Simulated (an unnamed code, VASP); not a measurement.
## Ag (Silver): VASP beside the unnamed code

Aim: how closely do two programs agree when they are given the same cell, functional and k mesh? The cell comes out of the VASP series on this material, whose earlier steps may have relaxed, scaled or displaced it; both programs get it as it stands.

Program: the unnamed code. Level of theory: plane waves, with VASP 6.6.1 beside it; relaxation of cell and atoms at LDA. Results are calculated unless marked as measured.

### Step 1. Starting point

Symmetry: Fm-3m, No. 225, cubic system. The conventional cell has a = 4.004 Å, b = 4.004 Å, c = 4.004 Å, α = 90.00°, β = 90.00°, γ = 90.00°. Ag has 12 Ag at 2.83 Å nearest.

Coordinates:

```cif
data_structure
_symmetry_space_group_name_H-M 'Fm-3m'
_symmetry_Int_Tables_number 225
_cell_length_a 4.0040
_cell_length_b 4.0040
_cell_length_c 4.0040
_cell_angle_alpha 90.000
_cell_angle_beta 90.000
_cell_angle_gamma 90.000
_cell_volume 64.19
loop_
_atom_site_label
_atom_site_type_symbol
_atom_site_symmetry_multiplicity
_atom_site_Wyckoff_symbol
_atom_site_fract_x
_atom_site_fract_y
_atom_site_fract_z
_atom_site_occupancy
Ag1 Ag 4 a 0.00000 0.00000 0.00000 1
```

### Step 2. The unnamed code: relaxation of cell and atoms, LDA

The unnamed code runs on its default PAW (the set named soft_2) files.

The relaxed volume is the usual yardstick between codes: its relative difference is about their pressure difference at one cell divided by the bulk modulus.

input.yaml

```yaml
crystal:
  lattice:
    - [0.0, 2.0019775702, 2.0019775702]
    - [2.0019775702, 0.0, 2.0019775702]
    - [2.0019775702, 2.0019775702, 0.0]
  atoms:
    - { symbol: Ag, position: [0.0, 0.0, 0.0] }
hamiltonian:
  xc: lda
  pseudopotentials: { kind: paw }
kpoints:
  mp_grid: { grid: [12, 12, 12] }
scf:
  occupations: { method: methfessel_paxton, width: 0.1 }
relax:
  f_tol: 0.01
  max_steps: 60
  cell: { stress_tol: 0.05 }
output:
  forces: true
  stress: true
```

On the command line:

```
dft run input.yaml --threads 4 --pin off --max-ram 9216MiB --backend cpu --events-out ev --progress --plain --runs-dir out
```

Numbers of over 12 decimals in the logs are rounded to 6 here.

The log of the run:

```text
Engine: dft, aarch64-unknown-linux-gnu
Pseudopotentials: kind: paw
Pseudopotential: Ag, paw, valence charge 19, recommended cutoff 420 eV (normal), Ag.paw
Functional definition: SPW92
  exchange = slater_x
  correlation = pw_c
Crystal: 1 atoms, lattice volume = 16.048 Å³
Basis set: ecut = 420 eV, 331 PW (Γ)
Bands: 14, of which v1, the nominal top of the filled ones, is band 10 counted from 1 (9 counted from 0)
Symmetry: 48 space group operations
Space group: Fm-3m (ITA 225), of the structure as read, at distance tolerance 2.5e-5 Å
k-points: 72 of 1728
Non-local potential: Ag, projectors of the file, l = 0: 3, l = 1: 2, l = 2: 2, l = 3: 1
PAW form: soft (Blöchl's): semilocal exchange-correlation on the pseudo side does not see the compensation charge
PAW frozen core: Ag, regenerated for the run's functional, and the local potential with it (the file was generated under x = pbe(κ = 0.804, μ = 0.219515), c = pbe(β = 0.066725))
PAW one-centre angular grid: Ag, 590 points (default); XC on 64 Gauss nodes
Initial density: superposition of atomic densities (neutral atoms: chi_scale 0, normalization atom), corrected by the library's trained network
Initial wavefunctions: pseudopotential atomic-orbital guess
Functional: x = slater, c = lda
SCF iter   1: F=—  HF=-7458.154879 eV  |F-HF|=—  |Δ(HF+E_count)|=         —  Δρ=1.40e-2  dr2=2.64e-2  ethr=1.77e-3  ⟨swp⟩=4.6  Hψ=4991  notcnv=0
preconditioner: auto → none  [metal: Δε(μ)=0.050 eV  Ē_g=16.704 eV  σ=0.100 eV  W_gap=0.41  n_scr=8 (ndim 8)  ℏωp=30.7 eV  f_vac=0.000  D(μ)=0.37/eV (n_scr^D=0)  sad-step TF]
SCF iter   2: F=—  HF=-7458.147086 eV  |F-HF|=—  |Δ(HF+E_count)|=   7.79e-3  S|Δr|=    0.00e0  Δρ=4.52e-3  dr2=2.11e-3  ethr=1.39e-4  ⟨swp⟩=1.8  Hψ=1703  notcnv=0  defer=4
SCF iter   3: F=—  HF=-7458.146397 eV  |F-HF|=—  |Δ(HF+E_count)|=   6.89e-4  S|Δr|=    0.00e0  Δρ=1.37e-3  dr2=7.01e-5  ethr=1.11e-5  ⟨swp⟩=2.3  Hψ=1326  notcnv=0  defer=4
SCF iter   4: F=—  HF=-7458.146407 eV  |F-HF|=—  |Δ(HF+E_count)|=   9.76e-6  S|Δr|=    0.00e0  Δρ=1.80e-4  dr2=1.23e-6  ethr=3.69e-7  ⟨swp⟩=2.2  Hψ=1649  notcnv=0  defer=4
SCF iter   5: F=-7458.146408 eV  HF=-7458.146408 eV  |F-HF|=6.81e-9  |Δ(HF+E_count)|=   4.82e-7  S|Δr|=    0.00e0  Δρ=1.17e-5  dr2=1.27e-8  ethr=5.26e-10  ⟨swp⟩=4.0  Hψ=3227  notcnv=0
SCF 1 converged in 5 iterations: F = -7458.146408 eV  dr2 = 1.27e-8
  greatest PAW one-centre occupation: 1.002 electrons in one spin orbital (limit 2), on the Ag atom at site 0 (counted from 0), in its partial waves of l = 0
relax step   1: F+E_penalty+E_count = -7458.14640756 eV  Δ(F+E_penalty+E_count) = +0.000e0 eV  max|allowed force component| = 0.000e0 eV/Å  Δτ_max = 0.0000 Å  P = -0.282 GPa  Ω = 16.048 Å³  (5 SCF iters, dr2 threshold 1.00e-7 eV, accepted)
[...]
relax step   2: F+E_penalty+E_count = -7458.14642876 eV  Δ(F+E_penalty+E_count) = -2.120e-5 eV  max|allowed force component| = 0.000e0 eV/Å  Δτ_max = 0.0000 Å  P = +0.211 GPa  Ω = 15.989 Å³  energy of the carried Pulay correction = +7.957e-6 eV  (4 SCF iters, dr2 threshold 1.00e-7 eV, accepted)
[...]
relax step   3: F+E_penalty+E_count = -7458.14644160 eV  Δ(F+E_penalty+E_count) = -1.284e-5 eV  max|allowed force component| = 0.000e0 eV/Å  Δτ_max = 0.0000 Å  P = -0.000 GPa  Ω = 16.014 Å³  energy of the carried Pulay correction = +4.557e-6 eV  (3 SCF iters, dr2 threshold 1.00e-7 eV, accepted)
[...]
relax step   4: F+E_penalty+E_count = -7458.14643583 eV  Δ(F+E_penalty+E_count) = +5.766e-6 eV  max|allowed force component| = 0.000e0 eV/Å  Δτ_max = 0.0000 Å  P = -0.000 GPa  Ω = 16.014 Å³  stress off target by 1.17e-4 GPa  SCF on the basis re-selected at this cell (its energy is not comparable with the rows above)  (5 SCF iters)
basis re-selected at this cell: Δ(F+E_penalty+E_count) = +5.766e-6 eV, ΔP = +0.000 GPa vs the last step (what re-selecting the basis moved, of the pressure what is left beyond the Pulay correction that the steps carried, after the strain that the cell walked since its last selection, with what the two solves' SCF thresholds leave and, on support functions, any second-order correction that the steps lacked; it is no measure of the basis error at this ecutwfc). This SCF's stress stands 1.17e-4 GPa from its target on what of the cell is left free (relax.cell.stress_tol is 5.00e-2 GPa) and its largest allowed force component is 0.00e0 eV/Å (relax.f_tol is 1.00e-2 eV/Å): [rest of the remark cut]
SCF converged after 5 iterations
Stability not checked: this state was not tested for a lower state beside it, because cold or Methfessel-Paxton smearing, or corrected tetrahedra, fill the levels in a way that the test cannot read (fill_not_monotonic; see scf.lower_state_search)
Free energy (F): -7458.146436 eV
Harris-Foulkes:  -7458.146436 eV  (|F-HF|=2.73e-12)
Internal energy: -7458.146427 eV  (E = F + TS)
E sigma→0 (E₀):  -7458.146434 eV
Entropy (-TS):   -0.000009 eV (-0.009 meV/atom)
Fermi energy:    18.320240 eV
--- Per-component energies (eV) ---
  E_band       = -215.804284
  E_kinetic    = 528.337803
  E_local      = -2099.367634  (includes V_loc(G=0)·N_el)
  E_nonlocal   = 86.193579
  E_hartree    = 958.623877
  E_xc         = -184.323836
  E_vxc        = -235.446511  (∫ρ·V_xc dr)
  E_paw        = -3770.046507  (= ΣΔE_a)
  E_vpaw       = -412.769493  (= ΣTr[D̂ρ^β])
  E_aug_tail   = 0.000244  (compensation charges beyond the density's cutoff)
  E_ewald      = -2978.288759
  E_core_change = 0.724807  (= ΣΔE_core)
  E_smearing   = -0.000009  (= −TS)
  E_closure    = 0.000000  (closes the sum)
  Σ components = -7458.146436   (vs F -7458.146436, Δ=0.00e0)
--- Forces (eV/Å), atoms counted from 1 ---
  atom   1  Ag    -0.00000000     0.00000000    -0.00000000
  max |Σ_I F_I| component: 1.44e-32 eV/Å
--- Stress (GPa, compression-positive) ---
       -0.000117      -0.000000       0.000000
        0.000000      -0.000117       0.000000
        0.000000       0.000000      -0.000117
  P = ⅓ Tr σ = -0.0001 GPa (-0.001 kbar)
--- Relaxed structure (3 steps of the walk, 3 accepted, 1 SCFs on fresh bases) ---
  F+E_penalty+E_count = -7458.14643583 eV   max|allowed force component| = 0.000e0 eV/Å   (the final SCF, on the basis selected at the relaxed cell)
  cell:  # Å, volume = 16.0142 Å³
    - [0, 2.000592, 2.000592]
    - [2.000592, 0, 2.000592]
    - [2.000592, 2.000592, 0]
  atoms:
    - { symbol: Ag, position: [0.0, 0.0, 0.0] }
```

It took 1.4 s on 4 threads of Arm Neoverse V1, shared host; peak memory 0.28 GiB.

### Step 3. VASP: relaxation of cell and atoms, LDA

The same cell, functional (in two slightly different forms), mesh and smearing now go to VASP, with its own data sets and cutoff.

Lines of VASP's logs that name or quote its potential files are left out.

INCAR

```
SYSTEM = Ag
PREC = Accurate
ENCUT = 450
EDIFF = 1E-06
NELM = 100
ISMEAR = 1
SIGMA = 0.1
LREAL = .FALSE.
ALGO = Normal
GGA = CA
NBANDS = 11
LORBIT = 11
LWAVE = .FALSE.
LCHARG = .FALSE.
KPAR = 2
IBRION = 2
NSW = 50
ISIF = 3
EDIFFG = -0.01
```

POSCAR

```
Ag
1.0
    0.0000000000      2.0019775702      2.0019775702
    2.0019775702      0.0000000000      2.0019775702
    2.0019775702      2.0019775702      0.0000000000
Ag
1
Direct
    0.0000000000      0.0000000000      0.0000000000
```

KPOINTS

```
Automatic mesh
0
Gamma
12 12 12
0 0 0
```

The projector-augmented-wave data sets are Ag (LDA family, release 64).

On the command line:

```
mpirun -np 2 vasp_std
```

The log of the run:

```text
[banner, memory and clock lines left out]
running    2 mpi-ranks, on    1 nodes
 distrk:  each k-point on    1 cores,    2 groups
 distr:  one band on    1 cores,    1 groups

 POSCAR found type information on POSCAR Ag
 POSCAR found :  1 types and       1 ions
 LDA part: xc-table for (Slater(with rela. corr.)+CA(PZ))
 , standard interpolation
 POSCAR, INCAR and KPOINTS ok, starting setup
 FFT: planning ... GRIDC
 FFT: planning ... GRID_SOFT
 FFT: planning ... GRID
 WAVECAR not read
 entering main loop
       N       E                     dE             d eps       ncg     rms          rms(c)
DAV:   1     0.440884110992E+02    0.44088E+02   -0.51449E+03  1632   0.805E+02
DAV:   2    -0.341182907402E+01   -0.47500E+02   -0.44609E+02  1761   0.186E+02
DAV:   3    -0.410753412591E+01   -0.69571E+00   -0.69324E+00  1807   0.238E+01
DAV:   4    -0.410961412579E+01   -0.20800E-02   -0.20799E-02  1746   0.138E+00
DAV:   5    -0.410963090153E+01   -0.16776E-04   -0.16776E-04  1785   0.108E-01    0.645E+00
DAV:   6    -0.379432784402E+01    0.31530E+00   -0.12895E+00  1689   0.107E+01    0.395E+00
DAV:   7    -0.378098497239E+01    0.13343E-01   -0.11164E-02  1788   0.998E-01    0.216E+00
DAV:   8    -0.377586828339E+01    0.51167E-02   -0.94831E-04  1698   0.283E-01    0.884E-02
DAV:   9    -0.377588062377E+01   -0.12340E-04   -0.71060E-06  1800   0.230E-02    0.139E-02
DAV:  10    -0.377588037569E+01    0.24808E-06   -0.18743E-06  1728   0.121E-02
   1 F= -.37758804E+01 E0= -.37758964E+01  d E =-.377588E+01
 curvature:   0.00 expect dE= 0.000E+00 dE for cont linesearch  0.000E+00
 trial: gam= 0.00000 g(F)=  0.155E-62 g(S)=  0.628E-05 ort = 0.000E+00 (trialstep = 0.100E+01)
 search vector abs. value=  0.628E-05
 reached required accuracy - stopping structural energy minimisation
```

Hardware: 2 MPI ranks of Intel Xeon 6975P-C (Granite Rapids), shared host.

Parts of OUTCAR (step 3):

```text
ion  position               nearest neighbor table
   1  0.000  0.000  0.000-

  LATTYP: Found a face centered cubic cell.
 ALAT       =     4.0039551404

 Subroutine GETGRP returns: Found 48 space group operations
 (whereof 48 operations were pure point group operations)

The static configuration has the point symmetry O_h .

 Found     72 irreducible k-points:

   k-points           NKPTS =     72   k-points in BZ     NKDIM =     72   number of bands    NBANDS=     11

   dimension x,y,z NGX =    20 NGY =   20 NGZ =   20
   dimension x,y,z NGXF=    40 NGYF=   40 NGZF=   40

   ENCUT  =  450.0 eV  33.07 Ry    5.75 a.u.   4.90  4.90  4.90*2*pi/ulx,y,z

   NELECT =      11.0000    total number of electrons

 k-points in reciprocal lattice and weights: Automatic mesh
   0.00000000  0.00000000  0.00000000       0.001
   0.08333333  0.00000000  0.00000000       0.005
   0.16666667  0.00000000  0.00000000       0.005
   0.25000000  0.00000000  0.00000000       0.005
   0.33333333  0.00000000  0.00000000       0.005
   0.41666667  0.00000000  0.00000000       0.005
   0.50000000  0.00000000  0.00000000       0.002
   0.08333333  0.08333333  0.00000000       0.003
   0.16666667  0.08333333  0.00000000       0.014
[...]
-0.33333333  0.50000000  0.16666667       0.007
  -0.25000000  0.50000000  0.25000000       0.003

 average (electrostatic) potential at core
       1 -70.4480

 E-fermi :   8.9367

 k-point     1 :       0.0000    0.0000    0.0000
  band No.  band energies     occupation
    ...
      2       4.0248      2.00000
      3       4.0248      2.00000
      4       4.0248      2.00000
      5       5.1986      2.00000
      6       5.1986      2.00000
      7      25.1617      0.00000
      8      29.0314      0.00000
      9      29.0314      0.00000
     10      29.0314      0.00000
     11      34.2051      0.00000

 k-point     2 :       0.0833    0.0000    0.0000
  band No.  band energies     occupation
    ...
      2       3.9697      2.00000
      3       4.0898      2.00000
      4       4.0898      2.00000
      5       5.1739      2.00000
      6       5.1739      2.00000
      7      25.2220      0.00000
      8      27.4536      0.00000
      9      29.1670      0.00000
     10      29.1670      0.00000
     11      34.0044      0.00000

 k-point     3 :       0.1667    0.0000    0.0000
  band No.  band energies     occupation
    ...
      2       3.8982      2.00000
      3       4.2210      2.00000
      4       4.2210      2.00000
      5       5.1649      2.00000
      6       5.1649      2.00000
      7      23.7737      0.00000
      8      26.1677      0.00000
      9      29.4387      0.00000
     10      29.4387      0.00000
     11      32.6123      0.00000

  Total       -0.0065853     -0.0065853     -0.0065853      0.0000000     -0.0000000     -0.0000000
  in kB       -0.6574698     -0.6574698     -0.6574698      0.0000000     -0.0000000     -0.0000000
  external PRESSURE =      -0.6574698 kB  Pullay stress =       0.0000000 kB

  energy-cutoff  :      450.00
  volume of cell :       16.05
      direct lattice vectors                 reciprocal lattice vectors
     0.000000000  2.001977570  2.001977570    -0.249753048  0.249753048  0.249753048
     2.001977570  0.000000000  2.001977570     0.249753048 -0.249753048  0.249753048
     2.001977570  2.001977570  0.000000000     0.249753048  0.249753048 -0.249753048

 POSITION                                       TOTAL-FORCE (eV/Angst)
 -----------------------------------------------------------------------------------
      0.00000      0.00000      0.00000         0.000000     -0.000000     -0.000000
 -----------------------------------------------------------------------------------
    total drift:                                0.000000      0.000000      0.000000

  FREE ENERGIE OF THE ION-ELECTRON SYSTEM (eV)
  ---------------------------------------------------
  free  energy   TOTEN  =        -3.7758803757 eV

  energy  without entropy=       -3.7759284674  energy(sigma->0) =       -3.77589641

 reached required accuracy - stopping structural energy minimisation

 total charge
# of ion       s       p       d       tot
------------------------------------------
    1        0.444   0.346   9.149   9.939

[... 3 further parts left out ...]
```

CONTCAR:

```
Ag
   1.00000000000000
     0.0000000000000000    2.0019775701999998    2.0019775701999998
     2.0019775701999998    0.0000000000000000    2.0019775701999998
     2.0019775701999998    2.0019775701999998    0.0000000000000000
  Ag
     1
Direct
     0.0000000000000000    0.0000000000000000    0.0000000000000000
```

### Step 4. Differences

Known differences besides the PAW data sets themselves: the two LDA forms differ slightly; both relaxations stop at a tolerance, which leaves soft axes loose, and VASP keeps its plane-wave basis; the data sets hold 19 valence electrons in the unnamed code (default PAW (the set named soft_2) files) and 11 in VASP; the cutoff is 420 eV in the unnamed code and 450 eV in VASP; the unnamed code makes its cores anew for this functional, VASP keeps those of its LDA data sets; the unnamed code adds a Pulay correction to the stress that steers its cell, VASP none. Total energies have different zeros and are not compared.

The two programs side by side:

```
                                         quantity  unnamed  VASP  difference
                                      volume (Å³)   16.01  16.05     -0.21 %
edge a after relaxation, in the typed setting (Å)   2.829  2.831     -0.07 %
```

The walks stopped with 0.00 GPa left in the unnamed code and -0.07 GPa in VASP; each walk ends within a tolerance, so the volume difference is uncertain by about these residues over the bulk modulus, most in soft cells.

### Step 5. What came out

```
difference in volume (relaxation of cell and atoms, LDA) : -0.21 %
```

The difference in volume is -0.21 % (relaxation of cell and atoms, LDA), within the 1.2 % picked in this series as the mark of a large difference, as far as the stopping tolerances let one tell. Differences of this kind measure data sets and numerical settings, not the functional's error against experiment.

[Lines on the potential files, build, host, timing and source positions are cut from VASP's logs without a mark.]

[Logs are printed without paths, hosts, clocks, repeated set-up lines and the standing remarks that a program may print on its own settings, such as how far it seeks lower states.]

[Hosts, paths, dates, database ids (printed as entryN), source tags and the programs' standing remarks are cut or masked in the printed files.]
